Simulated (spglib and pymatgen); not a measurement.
# Pm$_{2}$Se$_{3}$ structure problem

```cif
data_Pm8Se12
_chemical_formula_sum 'Pm8 Se12'
_space_group_name_H-M_alt 'Pnma'
_space_group_IT_number 62
_space_group_name_Hall '-P 2ac 2n'
_cell_length_a 11.41261
_cell_length_b 4.14223
_cell_length_c 11.15556
_cell_angle_alpha 90.000
_cell_angle_beta 90.000
_cell_angle_gamma 90.000
loop_
_atom_site_label
_atom_site_type_symbol
_atom_site_symmetry_multiplicity
_atom_site_Wyckoff_symbol
_atom_site_fract_x
_atom_site_fract_y
_atom_site_fract_z
_atom_site_occupancy
Pm1 Pm 4 c 0.19327 0.25000 0.50304 1
Pm2 Pm 4 c 0.01136 0.25000 0.18706 1
Se1 Se 4 c 0.11975 0.25000 0.94431 1
Se2 Se 4 c 0.04542 0.75000 0.37424 1
Se3 Se 4 c 0.27245 0.25000 0.19802 1
```

Problem. List the strongest reflections for Cu Kα radiation (λ = 1.54184 Å).

Solution. Simulated powder pattern, Cu Kα, λ = 1.54184 Å (kinematic, ideal powder, no thermal factors, no anomalous dispersion; the 30 strongest lines at most, above 1 %, up to 2θ = 90°):

```json
[
 {"2θ (°)": "22.29", "I/Imax (%)": "73", "hkl": "(202)"},
 {"2θ (°)": "22.90", "I/Imax (%)": "49", "hkl": "(011)"},
 {"2θ (°)": "24.73", "I/Imax (%)": "31", "hkl": "(301)"},
 {"2θ (°)": "25.19", "I/Imax (%)": "21", "hkl": "(103)"},
 {"2θ (°)": "26.59", "I/Imax (%)": "38", "hkl": "(210)"},
 {"2θ (°)": "27.95", "I/Imax (%)": "74", "hkl": "(112)"},
 {"2θ (°)": "28.40", "I/Imax (%)": "29", "hkl": "(302)"},
 {"2θ (°)": "31.13", "I/Imax (%)": "76", "hkl": "(212)"},
 {"2θ (°)": "31.35", "I/Imax (%)": "24", "hkl": "(400)"},
 {"2θ (°)": "32.35", "I/Imax (%)": "72", "hkl": "(013)"},
 {"2θ (°)": "32.39", "I/Imax (%)": "22", "hkl": "(401)"},
 {"2θ (°)": "32.96", "I/Imax (%)": "65", "hkl": "(311)"},
 {"2θ (°)": "33.07", "I/Imax (%)": "21", "hkl": "(104)"},
 {"2θ (°)": "33.32", "I/Imax (%)": "100", "hkl": "(113)"},
 {"2θ (°)": "35.34", "I/Imax (%)": "39", "hkl": "(402)"},
 {"2θ (°)": "35.84", "I/Imax (%)": "40", "hkl": "(204)"},
 {"2θ (°)": "35.87", "I/Imax (%)": "82", "hkl": "(312)"},
 {"2θ (°)": "39.18", "I/Imax (%)": "61", "hkl": "(411)"},
 {"2θ (°)": "39.76", "I/Imax (%)": "55", "hkl": "(114)"},
 {"2θ (°)": "40.33", "I/Imax (%)": "22", "hkl": "(501)"},
 {"2θ (°)": "41.71", "I/Imax (%)": "53", "hkl": "(412)"},
 {"2θ (°)": "42.15", "I/Imax (%)": "27", "hkl": "(214)"},
 {"2θ (°)": "43.71", "I/Imax (%)": "82", "hkl": "(020)"},
 {"2θ (°)": "46.69", "I/Imax (%)": "30", "hkl": "(503)"},
 {"2θ (°)": "47.23", "I/Imax (%)": "52", "hkl": "(305)"},
 {"2θ (°)": "57.41", "I/Imax (%)": "19", "hkl": "(422)"},
 {"2θ (°)": "57.75", "I/Imax (%)": "20", "hkl": "(224)"},
 {"2θ (°)": "63.03", "I/Imax (%)": "19", "hkl": "(117)"},
 {"2θ (°)": "65.87", "I/Imax (%)": "21", "hkl": "(523)"},
 {"2θ (°)": "66.30", "I/Imax (%)": "38", "hkl": "(325)"}
]
```

Coordinates from mp-1232181 of the Materials Project (computed, not measured). Analysis: spglib and pymatgen, 0.01 Å.
